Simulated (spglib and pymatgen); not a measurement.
Space group Pm-3m (No. 221); a = b = c = 4.817 Å, α = β = γ = 90.00°

| atom | site | symmetry | x | y | z |
|---|---|---|---|---|---|
| Pr | 1a | m-3m | 0.0000 | 0.0000 | 0.0000 |
| Tl | 3c | 4/mm.m | 0.0000 | 0.5000 | 0.5000 |

**Question.** List all atoms of the conventional cell.

**Answer.** 4 atoms, in fractional coordinates:

```csv
atom,x,y,z
Pr,0.0000,0.0000,0.0000
Tl,0.0000,0.5000,0.5000
Tl,0.5000,0.0000,0.5000
Tl,0.5000,0.5000,0.0000
```

Structure: Materials Project mp-2026, relaxed with DFT. (spglib and pymatgen; tolerance 0.01 Å.)
